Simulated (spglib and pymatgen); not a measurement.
Film: Bi2Pd, I4/mmm (No. 139), a = b = 3.3867 Å, c = 13.2469 Å, α = β = γ = 90.00°.

Substrate: GaN, P6₃mc (No. 186), a = b = 3.1889 Å, c = 5.1924 Å, α = β = 90.00°, γ = 120.00°; face (001).

Question: Find a small coincidence cell for low-index faces of Bi2Pd on GaN (001), and its misfit.

Answer: One answer among several that fit: lattice matching after Zur and McGill, cells up to 250 Å², about 3 % in length and 1 % in angle, strain as put on the film; geometry alone, chemistry at the interface ignored.

| film face | film meshes | substrate meshes | area (Å²) | side 1 (Å) | side 2 (Å) | angle (°) | strain 1 (%) | strain 2 (%) |
|---|---|---|---|---|---|---|---|---|
| (001) | 16 | 21 | 184.9 | 9.57 | 19.91 | 76.1 | -0.1 | +0.8 |
| (100) | none | – | – | – | – | – | – | – |
| (110) | 6 | 21 | 184.9 | 9.57 | 19.40 | 85.3 | -2.1 | -0.7 |
| (101) | 7 | 19 | 167.3 | 13.90 | 13.90 | 60.0 | +1.7 | +1.6 |

GaN: The structure is the DFT-relaxed one (GGA, GGA+U or r2SCAN) of Materials Project entry mp-804.

The structure is the DFT-relaxed one (GGA, GGA+U or r2SCAN) of Materials Project entry mp-570197. Worked out with spglib and pymatgen to 0.01 Å.
